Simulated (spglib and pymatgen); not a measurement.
# SnI2 in P4₂/mnm

Space group P4₂/mnm (No. 136); a = b = 7.584 Å, c = 4.619 Å, α = β = γ = 90.00°

| atom | site | symmetry | x | y | z |
|---|---|---|---|---|---|
| Sn | 2a | m.mm | 0.0000 | 0.0000 | 0.0000 |
| I | 4f | m.2m | 0.2960 | 0.2960 | 0.0000 |

### Question
Do the factor-group analysis of the Γ-point phonons.

### Answer
Point group 4/mmm, 6 atoms in the primitive cell, 18 modes. Γ = A1g + A2g + B1g + B2g + Eg + 2A2u + 2B1u + 4Eu. Acoustic: A2u + Eu. IR active: A2u + 3Eu. Raman active: A1g + B1g + B2g + Eg. Silent: A2g + 2B1u. (Labels as in phonopy's character tables, standard setting.)

The structure is the DFT-relaxed one (GGA, GGA+U or r2SCAN) of Materials Project entry mp-978846. (spglib and pymatgen; tolerance 0.01 Å.)
